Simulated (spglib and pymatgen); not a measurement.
Space group I4/mmm (No. 139); a = 3.853 Å, b = 3.853 Å, c = 9.768 Å, α = 90.00°, β = 90.00°, γ = 90.00°

```tsv
atom	site	symmetry	x	y	z
Tm	2a	4/mmm	0.0000	0.0000	0.0000
Fe	4d	-4m2	0.0000	0.5000	0.2500
Si	4e	4mm	0.0000	0.0000	0.3732
```

Task: What layers does a cut along (100) meet, and what is the surface unit cell?

Result: Surface mesh 3.853 Å × 9.768 Å, angle 90.0°, area 37.63 Å². The stacking repeats (up to a lateral shift) every 1.926 Å. Layers (atoms within 0.1 Å grouped), per mesh:

```
layer  height (Å)       atoms  gap to next (Å)
-----  ----------  ----------  ---------------
1            0.00  Fe2 Si2 Tm             1.93
```

Coordinates from mp-2938 of the Materials Project (computed, not measured). Worked out with spglib and pymatgen to 0.01 Å.
